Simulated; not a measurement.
Eight cases of bond dissociation energy of first-row species (electronic energies, kJ/mol), geometries: B3LYP-D3(BJ)/def2-TZVP. Functionals by the program in def2-TZVPD; columns hold the difference against the high level (AFQMC by cisd_afqmc): A = CCSD(T)/CBS(cc-pVQZ,cc-pV5Z) + [CCSDT(Q) - CCSD(T)]/cc-pVDZ + core + X2C; B = CCSD(T)/CBS(cc-pVQZ,cc-pV5Z) + [CCSDT(Q) - CCSD(T)]/cc-pVTZ + [CCSDTQ - CCSDT(Q)]/cc-pVDZ + core + X2C; C = CCSD(T)/CBS(cc-pVTZ,cc-pVQZ) + [CCSDT(Q) - CCSD(T)]/cc-pVDZ + core + X2C. The cases were drawn at random from those of this class that have a high level and all functionals, leaving out states under which another spin lies or may lie. Left out are anions, K, Ca, elements past Kr, ionisation of Li, Na and Mg, pi-pi* triplets of linear molecules and other triplets made from a closed-shell parent. Runs that doubt their state, and full CI more than 15 mEh from coupled cluster, are set aside; a case stays where another high level and all functionals remain. AFQMC serves as high level only in triple zeta or larger, with a steady walk, a bar under 0.8 kcal/mol and agreement with other high levels or trials where they ran; where none ran, an unstable determinant or (outside 3d species) a high T1 diagnostic also bars it, so strongly correlated cases are thinned. No case was kept or dropped by the size of a functional's miss. Each difference is the functional minus the high level; affinities count positive where energy is released, gaps as the second state minus the first. UHF or UKS for unpaired electrons; spin-orbit terms are left out. CBS(X,Y): correlation extrapolated as X^-3, Hartree-Fock from the larger set (Q,5: extrapolated as (X+1)exp(-9√X)). A bracket is a step between two methods taken in the basis named. The functionals are non-relativistic, so their misses hold any scalar relativity. Double hybrids freeze cores in their MP2 part. '+ core + X2C': CCSD(T) terms for core correlation (cc-pwCVTZ) and scalar relativity (cc-pVTZ-DK). For partners of very few electrons the exact lower level stands in for a higher one. The restricted determinant of C3H3N (C=CC#N, singlet) is unstable towards broken spin symmetry in at least one set run. The UHF reference of C2H ([C]#C, doublet) is spin-contaminated (<S^2> up to 0.36 over the pure value in the sets run). The UHF reference of CNO ([N]=C=O, doublet) is spin-contaminated (<S^2> up to 0.10 over the pure value in the sets run). The UHF reference of C3H3 ([CH]=C=C, doublet) is spin-contaminated (<S^2> up to 0.21 over the pure value in the sets run). The UHF reference of C2H3 ([CH]=C, doublet) is spin-contaminated (<S^2> up to 0.19 over the pure value in the sets run). The UHF reference of CN ([C]#N, doublet) is spin-contaminated (<S^2> up to 0.37 over the pure value in the sets run).

```json
[
 {"case": "C2H8N2 (ethane-1,2-diamine, SMILES NCCN) → NH2 (SMILES [NH2], doublet) + C2H6N (SMILES C([CH2])N, doublet)", "level": "C", "value": "387.5"},
 {"case": "C2H2 (SMILES C#C) → C2H (SMILES C#[C], doublet) + H (doublet)", "level": "B", "value": "582.9"},
 {"case": "CHNO (isocyanic acid, SMILES C(=N)=O) → NCO (SMILES [N]=C=O, doublet) + H (doublet)", "level": "B", "value": "488.8"},
 {"case": "CH3F (SMILES CF) → CH3 (SMILES [CH3], doublet) + F (doublet)", "level": "B", "value": "481.6"},
 {"case": "C4H6 (buta-1,2-diene, SMILES C(C)=C=C) → C3H3 (SMILES C=C=[CH], doublet) + CH3 (SMILES [CH3], doublet)", "level": "C", "value": "362.2"},
 {"case": "C2H3F (SMILES C(=C)F) → C2H3 (SMILES [CH]=C, doublet) + F (doublet)", "level": "A", "value": "535.9"},
 {"case": "CHF3 (SMILES FC(F)F) → CHF2 (SMILES F[CH]F, doublet) + F (doublet)", "level": "A", "value": "546.6"},
 {"case": "C3H3N (SMILES C(#N)C=C) → C2H3 (SMILES [CH]=C, doublet) + CN (SMILES N#[C], doublet)", "level": "C", "value": "568.9"}
]
```

Problem. Predict the difference of PBE, PBE0, B2PLYP for each case and sum up.

Solution. 
```
case                                                                                                          PBE   PBE0  B2PLYP
----------------------------------------------------------------------------------------------------------  -----  -----  ------
C2H8N2 (ethane-1,2-diamine, SMILES NCCN) → NH2 (SMILES [NH2], doublet) + C2H6N (SMILES C([CH2])N, doublet)  -13.7  -17.1   -19.1
C2H2 (SMILES C#C) → C2H (SMILES C#[C], doublet) + H (doublet)                                                -7.0   -7.7     2.3
CHNO (isocyanic acid, SMILES C(=N)=O) → NCO (SMILES [N]=C=O, doublet) + H (doublet)                         -10.8  -10.3    -5.7
CH3F (SMILES CF) → CH3 (SMILES [CH3], doublet) + F (doublet)                                                 17.4  -11.3    -9.1
C4H6 (buta-1,2-diene, SMILES C(C)=C=C) → C3H3 (SMILES C=C=[CH], doublet) + CH3 (SMILES [CH3], doublet)       -0.2   -5.6   -14.1
C2H3F (SMILES C(=C)F) → C2H3 (SMILES [CH]=C, doublet) + F (doublet)                                          15.6  -11.1    -9.3
CHF3 (SMILES FC(F)F) → CHF2 (SMILES F[CH]F, doublet) + F (doublet)                                           -1.3  -20.8   -19.0
C3H3N (SMILES C(#N)C=C) → C2H3 (SMILES [CH]=C, doublet) + CN (SMILES N#[C], doublet)                         -0.5   11.4     3.8
```
PBE: mean -0.1, mean absolute 8.3, median absolute 8.9, largest +17.4; PBE0: mean -9.1, mean absolute 11.9, median absolute 11.2, largest -20.8; B2PLYP: mean -8.8, mean absolute 10.3, median absolute 9.2, largest -19.1 kJ/mol. PBE lies above in 2 and below in 6 of the eight.
